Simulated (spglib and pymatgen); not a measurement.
Film: Zn3Pt, I4/mmm (No. 139), a = b = 3.7428 Å, c = 7.9752 Å, α = β = γ = 90.00°.

Substrate: Si, Fd-3m, origin choice 1 (No. 227), a = b = c = 5.4437 Å, α = β = γ = 90.00°; face (110).

### Question
Find a small coincidence cell for low-index faces of Zn3Pt on Si (110), and its misfit.

### Answer
This is not unique; one that fits is lattice matching after Zur and McGill, cells up to 250 Å², about 3 % in length and 1 % in angle, strain as put on the film; geometry alone, chemistry at the interface ignored.

```json
[
 {"film face": "(001)", "film meshes": "10", "substrate meshes": "7", "area (Å²)": "146.7", "side 1 (Å)": "3.85", "side 2 (Å)": "38.11", "angle (°)": "90.0", "strain 1 (%)": "+2.8", "strain 2 (%)": "+1.8"},
 {"film face": "(100)", "film meshes": "2", "substrate meshes": "3", "area (Å²)": "62.9", "side 1 (Å)": "3.85", "side 2 (Å)": "16.33", "angle (°)": "90.0", "strain 1 (%)": "+2.8", "strain 2 (%)": "+2.4"},
 {"film face": "(110)", "film meshes": "none", "substrate meshes": "–", "area (Å²)": "–", "side 1 (Å)": "–", "side 2 (Å)": "–", "angle (°)": "–", "strain 1 (%)": "–", "strain 2 (%)": "–"},
 {"film face": "(101)", "film meshes": "6", "substrate meshes": "5", "area (Å²)": "104.8", "side 1 (Å)": "3.85", "side 2 (Å)": "27.22", "angle (°)": "90.0", "strain 1 (%)": "+2.8", "strain 2 (%)": "+3.0"}
]
```

Si: Structure: Materials Project mp-149, relaxed with DFT.

The structure is the DFT-relaxed one (GGA, GGA+U or r2SCAN) of Materials Project entry mp-865355. Analysis: spglib and pymatgen, 0.01 Å.
